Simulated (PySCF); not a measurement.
Gas-phase reaction: H2BNH2 + 2 Cl + BCl2 + N ⇌ 2 BCl2NH2

Method: PySCF energies plus ideal-gas RRHO corrections (1 bar). † marks an energy on the PBE0/def2-TZVP geometry and frequencies; other levels use their own. CCSD(T) freezes the core. 6-31G* has spherical d functions here. Open shells (unrestricted): Cl (multiplicity 2), BCl2 (multiplicity 2), N (multiplicity 4); the rest are closed-shell singlets. Spin-orbit splitting is ignored; it lowers the true energy and changes the entropy of Cl. B3LYP is the form with VWN-RPA correlation. H2BNH2, BCl2NH2: computed as isolated molecules; such fragments, hydroxides, amides, oligomers or adducts are transient or little studied in the gas. CCSD(T) isn't extrapolated to the basis-set limit.

CCSD(T)/def2-SVP† gives ΔH°(298 K) = -1323 kJ.

Problem. What do B3LYP/6-31G*, BLYP/def2-TZVP†, HF/def2-TZVP† give?

Solution. B3LYP/6-31G*: -1359 kJ; BLYP/def2-TZVP†: -1373 kJ; HF/def2-TZVP†: -948 kJ. For scale, ΔH°(298 K) is -1323 kJ at this level, -1449 kJ at ωB97M-V/def2-TZVP†, and runs from -1689 to -922 kJ over the 20 levels computed.
